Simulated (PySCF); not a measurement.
Gas-phase reaction: Sb2 + 6 F → 2 SbF3

Method: PySCF energies (xtb for GFN2) plus ideal-gas RRHO corrections (1 bar). † marks an energy on the PBE0/def2-TZVP geometry and frequencies; other levels use their own. MP2 and CCSD(T) freeze the core. Open shells (unrestricted): F (multiplicity 2, electronic degeneracy 6); the rest are closed-shell singlets. GFN2 has no spin-polarisation term. Spin-orbit splitting is ignored; it lowers the true energy and changes the entropy of F. Sb: scalar-relativistic def2 core potential, no spin-orbit coupling. MP2 isn't extrapolated to the basis-set limit; its ΔH°(298 K) is -2186.5 kJ in def2-SVP and -2412.2 kJ in def2-TZVPP. CCSD(T) isn't extrapolated to the basis-set limit; its ΔH°(298 K) is -2036.0 kJ in def2-SVP and -2270.9 kJ in def2-TZVPP. The harmonic model lacks anharmonicity and excited electronic states, which grow with temperature; levels with a mode under 35 cm⁻¹ are left out.

ΔH° and ΔS° at 298 K: BLYP/def2-TZVP† -2430 kJ, -613 J/K; CCSD(T)/def2-TZVPP† -2271 kJ, -613 J/K; GFN2-xTB -2388 kJ, -584 J/K; MP2/def2-TZVPP† -2412 kJ, -613 J/K; PBE/def2-TZVP† -2487 kJ, -613 J/K.

Question: With the heat capacities included, give log10 K (1 bar) at 500, 1000, 1200, 1600, 1800 K from BLYP/def2-TZVP†, CCSD(T)/def2-TZVPP†, GFN2-xTB, MP2/def2-TZVPP†, PBE/def2-TZVP†.

Answer: 
```csv
T (K),BLYP/def2-TZVP†,CCSD(T)/def2-TZVPP†,GFN2-xTB,MP2/def2-TZVPP†,PBE/def2-TZVP†
500,221.7,205.1,218.9,219.9,227.7
1000,94.6,86.3,94.2,93.6,97.6
1200,73.4,66.5,73.4,72.6,75.9
1600,46.9,41.7,47.4,46.3,48.8
1800,38.1,33.4,38.7,37.5,39.7
```
